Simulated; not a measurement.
Consider the energy of configuration A over configuration B. The value is E(A) − E(B).

Cell A: a layer of MoS2 (R3m), 28 atoms, hexagonal cell of 9.46 Å (77.5 Å²), symmetry P3m1 within 0.02 Å, 4.1 Å thick under 16 Å of vacuum, in-plane vectors held at the crystal's; planes from bottom to top: S9 | Mo9 | S9 | Co, its two faces unlike (dipole correction applied); added, foreign or displaced atoms, above the top plane: Co bound to 3 S at 2.10 Å; the host is a cell whose start was taken from, or built on, an entry of a structure database, and that this text hasn't matched to a measured one; partly filled levels (a metallic host or states in the gap) with PBE; spin state with PBE: net moment 1.0 μB a cell, k-point mesh 4×4×1.
```xyz
28
Lattice="9.4594 0.0000 0.0000 -4.7297 8.1921 0.0000 0.0000 0.0000 20.1986" Properties=species:S:1:pos:R:3 pbc="T T T"
S      0.0089     1.8256     7.8917
Mo     0.0074    -0.0086     9.4481
S     -0.0614     1.7850    11.0816
S     -1.5818     4.5542     7.8799
Mo    -1.5803     2.7414     9.4481
S     -1.5753     4.5504    11.0228
S     -3.1531     7.2758     7.8799
Mo    -3.1531     5.4614     9.4592
S     -3.1531     7.2833    11.0228
S      3.1442     1.8256     7.8917
Mo     3.1458    -0.0086     9.4481
S      3.2145     1.7850    11.0816
S      1.5766     4.5409     7.8917
Mo     1.5766     2.7307     9.4400
S      1.5766     4.6220    11.0816
S      0.0018     7.2829     7.8788
Mo    -0.0111     5.4593     9.4481
S     -0.0030     7.2801    11.0129
S      6.3063     1.8184     7.8788
Mo     6.3063     0.0000     9.4506
S      6.3063     1.8239    11.0129
S      4.7349     4.5542     7.8799
Mo     4.7335     2.7414     9.4481
S      4.7284     4.5504    11.0228
S      3.1514     7.2829     7.8788
Mo     3.1643     5.4593     9.4481
S      3.1561     7.2801    11.0129
Co     1.5766     2.7307    12.0047
```

Cell B: a layer of MoS2 (R3m), 28 atoms, hexagonal cell of 9.46 Å (77.5 Å²), symmetry P3m1 within 0.02 Å, 3.8 Å thick under 16 Å of vacuum, in-plane vectors held at the crystal's; planes from bottom to top: S9 | Mo9 | S9 | Co, its two faces unlike (dipole correction applied); added, foreign or displaced atoms, above the top plane: Co bound to 3 S at 2.05 Å; the host is a cell whose start was taken from, or built on, an entry of a structure database, and that this text hasn't matched to a measured one; partly filled levels (a metallic host or states in the gap) with PBE; spin state with PBE: net moment 1.0 μB a cell, k-point mesh 4×4×1.
```yaml
crystal:
  lattice:
    - [9.45938, 0.00000, 0.00000]
    - [-4.72969, 8.19206, 0.00000]
    - [0.00000, 0.00000, 20.19861]
  atoms:
    - { symbol: S, position: [0.11342, 0.22338, 0.39113] }
    - { symbol: Mo, position: [0.00001, 0.99999, 0.46787] }
    - { symbol: S, position: [0.10897, 0.22115, 0.54620] }
    - { symbol: S, position: [0.11030, 0.55394, 0.38907] }
    - { symbol: Mo, position: [0.00001, 0.33335, 0.46787] }
    - { symbol: S, position: [0.11153, 0.55639, 0.54461] }
    - { symbol: S, position: [0.11030, 0.88970, 0.38907] }
    - { symbol: Mo, position: [0.00217, 0.66775, 0.46662] }
    - { symbol: S, position: [0.11153, 0.88847, 0.54461] }
    - { symbol: S, position: [0.44596, 0.22524, 0.39249] }
    - { symbol: Mo, position: [0.33225, 0.99783, 0.46662] }
    - { symbol: S, position: [0.43511, 0.20356, 0.55047] }
    - { symbol: S, position: [0.44596, 0.55404, 0.39249] }
    - { symbol: Mo, position: [0.33308, 0.33321, 0.47056] }
    - { symbol: S, position: [0.43511, 0.56489, 0.55047] }
    - { symbol: S, position: [0.44606, 0.88970, 0.38907] }
    - { symbol: Mo, position: [0.33225, 0.66775, 0.46662] }
    - { symbol: S, position: [0.44361, 0.88847, 0.54461] }
    - { symbol: S, position: [0.77662, 0.22338, 0.39113] }
    - { symbol: Mo, position: [0.66665, 0.99999, 0.46787] }
    - { symbol: S, position: [0.77885, 0.22115, 0.54620] }
    - { symbol: S, position: [0.77476, 0.55404, 0.39249] }
    - { symbol: Mo, position: [0.66679, 0.33321, 0.47056] }
    - { symbol: S, position: [0.79644, 0.56489, 0.55047] }
    - { symbol: S, position: [0.77662, 0.88658, 0.39113] }
    - { symbol: Mo, position: [0.66679, 0.66692, 0.47056] }
    - { symbol: S, position: [0.77885, 0.89103, 0.54620] }
    - { symbol: Co, position: [0.55556, 0.44444, 0.57883] }
```

Computed with an electronic-structure code (plane waves, PAW), the program's default PAW set, cutoff 420 eV, 500 eV for r2SCAN. The structures are at rest with PBE+D3(BJ), within the held lattices; other levels are single points on them. Neutral cells; Fermi-Dirac smearing of at most 0.05 eV in the solids, energies taken to zero width. The lattices are those relaxed with PBE+D3(BJ), so at other levels the solids can be strained, which adds to the spread. Larger cells are relaxed from a start prepared with the learned potential CHGNet till forces fall under 0.03 eV/Å, which some starts already meet. A dispersion term (D3(BJ), or D4 for r2SCAN) was computed beside these levels and is taken off wherever the name lacks it. The PAW files were made for PBE and serve at the other functionals too. Space groups of crystals are read within 0.01 Å. Static lattices, no vibrational contributions. Cells are local rest points, mostly with their start's symmetry. The d electrons get no Hubbard U. No search over spin orders was made beyond those shown. No correction for cell size. Cell A has symmetry P3m1 within 0.02 Å and got no random move, so less symmetric positions, which may lie lower, weren't tried. Cell B has symmetry P3m1 within 0.02 Å and got no random move, so less symmetric positions, which may lie lower, weren't tried.

Question: What is the computed value (PBE)?

Answer: -0.33 eV for A less B, so A lies lower.

Question: List the value at the remaining levels and say how far they part.

Answer: 
| Method | value (eV) | less PBE |
|---|---|---|
| PBE+D3(BJ) | -0.30 | 0.03 |
| r2SCAN | -0.44 | -0.11 |
| r2SCAN+D4 | -0.43 | -0.10 |

The levels shown span 0.14 eV, from r2SCAN (-0.44) to PBE+D3(BJ) (-0.30).

The program is a code for electronic structure.
